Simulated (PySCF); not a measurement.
Gas-phase reaction: 6 HBO2 = 2 B(OH)3 + O2 + 4 BO

Method: PySCF energies (xtb for GFN2) plus ideal-gas RRHO corrections (1 bar). † marks an energy on the PBE0/def2-TZVP geometry and frequencies; other levels use their own. MP2 freezes the core. 6-31G* has spherical d functions here. Open shells (unrestricted): O2 (multiplicity 3), BO (multiplicity 2); the rest are closed-shell singlets. GFN2 has no spin-polarisation term. B3LYP is the form with VWN-RPA correlation. MP2 isn't extrapolated to the basis-set limit.

```
level               ΔH°(298 K), kJ
------------------  --------------
B3LYP/6-31G*                  1314
B3LYP/def2-TZVP†              1338
BLYP/def2-TZVP†                [?]
GFN2-xTB                      1787
HF/def2-TZVP†                  [?]
MP2/def2-SVP†                 1327
MP2/def2-TZVPP†               1351
PBE/def2-TZVP†                 [?]
r2SCAN/def2-TZVP†              [?]
ωB97X-V/def2-TZVP†            1328
```

Problem. Complete the blanks.

Solution. 
- BLYP/def2-TZVP†, ΔH°(298 K), kJ: 1332
- HF/def2-TZVP†, ΔH°(298 K), kJ: 1069
- PBE/def2-TZVP†, ΔH°(298 K), kJ: 1306
- r2SCAN/def2-TZVP†, ΔH°(298 K), kJ: 1248
